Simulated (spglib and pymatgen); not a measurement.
```
CELL_PARAMETERS angstrom
     -2.47804     4.27749     4.29556
      2.47804    -4.27749     4.29556
      2.47804     4.27749    -4.29556
ATOMIC_POSITIONS crystal
  Er 0.00000 0.00000 0.00000
  Al 0.34669 0.34669 0.00000
  Al 0.65331 0.65331 0.00000
  Al 0.66256 0.00000 0.66256
  Al 0.33744 0.00000 0.33744
  Al 0.80594 0.30594 0.50000
  Al 0.19406 0.69406 0.50000
  Fe 0.50000 0.00000 0.00000
  Fe 0.00000 0.50000 0.00000
  Fe 0.50000 0.50000 0.50000
  Fe 0.00000 0.00000 0.50000
  Fe 0.23913 0.50000 0.73913
  Fe 0.76087 0.50000 0.26087
```

Compute the reciprocal basis b1, b2, b3 (a_i·b_j = 2π δ_ij).

rows in 1/Å:
```
0.0000  0.7344  0.7314
1.2678  0.0000  0.7314
1.2678  0.7344  0.0000
```

Zone volume 1.362 Å⁻³.

Reduce the Γ-centred 8×8×8 Monkhorst–Pack mesh by symmetry and time reversal: how many points are left?

95 of 512.

The structure is the DFT-relaxed one (GGA, GGA+U or r2SCAN) of Materials Project entry mp-1225092. (spglib and pymatgen; tolerance 0.01 Å.)
